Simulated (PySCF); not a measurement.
Gas-phase reaction: 2 SnI2 + H2 → SnI4 + SnH2

Energies from PySCF, thermal terms from the rigid-rotor harmonic-oscillator model, ideal gas at 1 bar. † marks an energy on the PBE0/def2-TZVP geometry and frequencies; other levels use their own. MP2 and CCSD(T) freeze the core. All species are closed-shell singlets. I, Sn: scalar-relativistic def2 core potential, no spin-orbit coupling. SnH2: computed as isolated molecules; such fragments, hydroxides, amides, oligomers or adducts are transient or little studied in the gas. MP2 isn't extrapolated to the basis-set limit; its ΔH°(298 K) is 117.4 kJ in def2-SVP and 136.0 kJ in def2-TZVPP. CCSD(T) isn't extrapolated to the basis-set limit. The harmonic model lacks anharmonicity and excited electronic states, which grow with temperature; levels with a mode under 35 cm⁻¹ are left out. Soft modes under 120 cm⁻¹ make the harmonic entropy rough for SnI2, SnI4.

```csv
level,"ΔE electronic, kJ","ΔH°(298 K), kJ","ΔS°(298 K), J/K","ΔG°(1000 K), kJ"
BLYP/def2-TZVP†,206,204,-143,345
CCSD(T)/def2-SVP†,124,122,-143,263
M06-2X/def2-TZVP†,147,145,-143,287
MP2/def2-SVP†,119,117,-143,259
MP2/def2-TZVPP†,138,136,-143,277
PBE0/def2-TZVP,150,148,-143,289
LDA/def2-TZVP†,140,138,-143,279
```
ΔH° is lowest at MP2/def2-SVP† and highest at BLYP/def2-TZVP†. No reference value is set beside these.
